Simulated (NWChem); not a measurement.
System meant: CH3ISSe; SMILES CS[Se]I

Input file for NWChem:

```
start job
memory heap 200 mb stack 900 mb global 1100 mb
geometry units angstroms noautoz
  Se     0.965035     0.718057    -0.122634
  I     -0.152744    -1.592060     0.062457
  S     -0.495515     2.117134     0.632652
  C     -1.578505     2.419938    -0.788867
  H     -1.012843     2.813098    -1.643824
  H     -2.311299     3.170237    -0.454560
  H     -2.108428     1.498730    -1.069086
end
basis spherical
  * library def2-svp
end
dft
  xc xpbe96 cpbe96
  iterations 150
  mulliken
end
task dft energy
```

End of the output:

```
             Grid Information
             ----------------
          Grid used for XC integration:  medium
          Radial quadrature: Mura-Knowles
          Angular quadrature: Lebedev.
          Tag              B.-S. Rad. Rad. Pts. Rad. Cut. Ang. Pts.
          ---              ---------- --------- --------- ---------
          Se                  1.15      112          11.0       590
          I                   1.40      123          13.0       590
          S                   1.00       88          11.0       590
          C                   0.70       49          12.0       434
          H                   0.35       45          13.0       434
          Grid pruning is: on
          Number of quadrature shells:   507
          Spatial weights used:  Erf1

          Convergence Information
          -----------------------
          Convergence aids based upon iterative change in
          total energy or number of iterations.
          Levelshifting, if invoked, occurs when the
          HOMO/LUMO gap drops below (HL_TOL):  1.00D-02
          DIIS, if invoked, will attempt to extrapolate
          using up to (NFOCK): 10 stored Fock matrices.

                    Damping( 0%)  Levelshifting(0.5)       DIIS
                  --------------- ------------------- ---------------
          dE  on:    start            ASAP                start
          dE off:    2 iters        150 iters           150 iters

      Screening Tolerance Information
      -------------------------------
          Density screening/tol_rho:  1.00D-10
          AO Gaussian exp screening on grid/accAOfunc:  14
          CD Gaussian exp screening on grid/accCDfunc:  20
          XC Gaussian exp screening on grid/accXCfunc:  20
          Schwarz screening/accCoul:  1.00D-08

      Superposition of Atomic Density Guess
      -------------------------------------

      charge =      53.0 I (Iodine)

      symmetry species            s     p     d     f
      number of basis functions =10     7     6
      number of cont. functions = 4     4     2
      number of closed shells   = 5     3     2
      number of open shells     = 0     1     0
      open shell occupation     = 0     5     0
 ------------------------------------------------------------------------
 atomscf:atomd: error in atom scf                   0
 ------------------------------------------------------------------------
 ------------------------------------------------------------------------
  current input line :
    20: task dft energy
 ------------------------------------------------------------------------
 ------------------------------------------------------------------------
 This error has not yet been assigned to a category
 ------------------------------------------------------------------------
 For more information see the NWChem manual at https://nwchemgit.github.io

0:atomscf:atomd: error in atom scf:Received an Error in Communication
```

### Question
Can this run be used? If not, why, and what is the fix?

### Answer
The program stopped with an error. Cause: the def2 basis of a heavy element holds valence functions alone and wants its effective core potential (without it all electrons must fit into that basis). This input runs:
```
start job
memory heap 200 mb stack 900 mb global 1100 mb
geometry units angstroms noautoz
  Se     0.965035     0.718057    -0.122634
  I     -0.152744    -1.592060     0.062457
  S     -0.495515     2.117134     0.632652
  C     -1.578505     2.419938    -0.788867
  H     -1.012843     2.813098    -1.643824
  H     -2.311299     3.170237    -0.454560
  H     -2.108428     1.498730    -1.069086
end
basis spherical
  * library def2-svp
end
ecp
  I library def2-ecp
end
dft
  xc xpbe96 cpbe96
  iterations 150
  mulliken
end
task dft energy
```
It converges to -3136.34102 Ha (PBE/def2-SVP with def2 effective core potentials on I).
